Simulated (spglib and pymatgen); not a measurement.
## CuCl structure problem

An unreduced description of a crystal follows.

```cif
data_ClCu
_chemical_formula_sum 'Cl1 Cu1'
_space_group_name_H-M_alt 'P 1'
_space_group_IT_number 1
_cell_length_a 6.52418
_cell_length_b 3.83432
_cell_length_c 3.78375
_cell_angle_alpha 59.557
_cell_angle_beta 124.357
_cell_angle_gamma 72.911
loop_
_space_group_symop_operation_xyz
  'x, y, z'
loop_
_atom_site_label
_atom_site_type_symbol
_atom_site_fract_x
_atom_site_fract_y
_atom_site_fract_z
_atom_site_occupancy
Cl1 Cl 0.72338 0.57954 0.57486 1
Cu1 Cu 0.98179 0.57954 0.31645 1
```

### Question
Determine the space group and list the independent atoms.

### Answer
Trigonal, point group 3m, Pearson symbol hR2; the primitive cell holds 2 atoms. Sites, in one of the equivalent choices of origin:

Space group R3m, hexagonal axes (No. 160); a = 3.834 Å, b = 3.834 Å, c = 9.206 Å, α = 90.00°, β = 90.00°, γ = 120.00°

```json
[
 {"atom": "Cu", "site": "3a", "symmetry": "3m", "x": "0.0000", "y": "0.0000", "z": "0.9873"},
 {"atom": "Cl", "site": "3a", "symmetry": "3m", "x": "0.0000", "y": "0.0000", "z": "0.2457"}
]
```

Coordinates from mp-1225654 of the Materials Project (computed, not measured). Worked out with spglib and pymatgen to 0.01 Å.
